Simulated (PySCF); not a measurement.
Calculation: B3LYP-D3(BJ)/def2-TZVP run with PySCF. All species are isolated molecules in the gas phase. B3LYP has the VWN-RPA correlation part, as in Gaussian. 

Reference species (SMILES): `Br[Si](Br)Br` (neutral, multiplicity 2).

| Quantity | Result |
|---|---|
| dipole moment | 0.50 D |

Changed species: `Br[SiH]Br` (radical fragment; the reference has radical fragment).

Problem. Give the shifts of the dipole moment.

Solution. the dipole moment rises by 0.50 D, to 1.00 D.
